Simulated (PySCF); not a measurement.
Gas-phase reaction: 2 SiH₂(NH₂)₂ + Cl₂ ⇌ 2 SiH₂ClNH₂ + N₂H₂ + 2 H

Method: PySCF energies (xtb for GFN2) plus ideal-gas RRHO corrections (1 bar). † marks an energy on the PBE0/def2-TZVP geometry and frequencies; other levels use their own. MP2 and CCSD(T) freeze the core. 6-31G* has spherical d functions here. Open shells (unrestricted): H (multiplicity 2); the rest are closed-shell singlets. GFN2 has no spin-polarisation term. B3LYP is the form with VWN-RPA correlation. SiH₂(NH₂)₂, SiH₂ClNH₂: computed as isolated molecules; such fragments, hydroxides, amides, oligomers or adducts are transient or little studied in the gas. MP2 isn't extrapolated to the basis-set limit. CCSD(T) isn't extrapolated to the basis-set limit.

```
level                ΔH°(298 K), kJ
-------------------  --------------
B3LYP/6-31G*                      ?
B3LYP/def2-TZVP†                451
CCSD(T)/def2-TZVPP†             439
GFN2-xTB                        606
HF/def2-TZVP†                   325
M06-2X/def2-TZVP†               455
MP2/def2-SVP†                   355
MP2/def2-TZVPP†                   ?
PBE/def2-SVP                      ?
r2SCAN/def2-TZVP†               443
ωB97M-V/def2-TZVP†                ?
```

Problem. Fill in the missing entries.

Solution. 
- B3LYP/6-31G*, ΔH°(298 K), kJ: 400
- MP2/def2-TZVPP†, ΔH°(298 K), kJ: 426
- PBE/def2-SVP, ΔH°(298 K), kJ: 389
- ωB97M-V/def2-TZVP†, ΔH°(298 K), kJ: 447
